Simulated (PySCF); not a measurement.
Cl2GeH, SMILES [Cl][GeH][Cl] (connectivity only; charge and spin as stated), charge +1, multiplicity 1.

Geometry: r2SCAN-D4/def2-TZVP. The spin state was assumed, not searched. The isomer is the one that the SMILES or the coordinates give; other isomers of the formula were not compared.

These are PBE/def2-TZVPD (PySCF) values and carry that method's errors.

| Quantity | Value |
|---|---|
| total energy | -2997.09527 hartree |
| point group | C2v |
| highest occupied level | -14.17 eV |
| lowest empty level | -9.86 eV |
| orbital gap | 4.30 eV |
| dipole moment about the centre of nuclear charge | 0.405 e·Å |
| mean static polarisability | 50.7 bohr³ (7.52 Å³) |
| polarisability, principal values | 35.3, 48.9, 68.0 bohr³ |
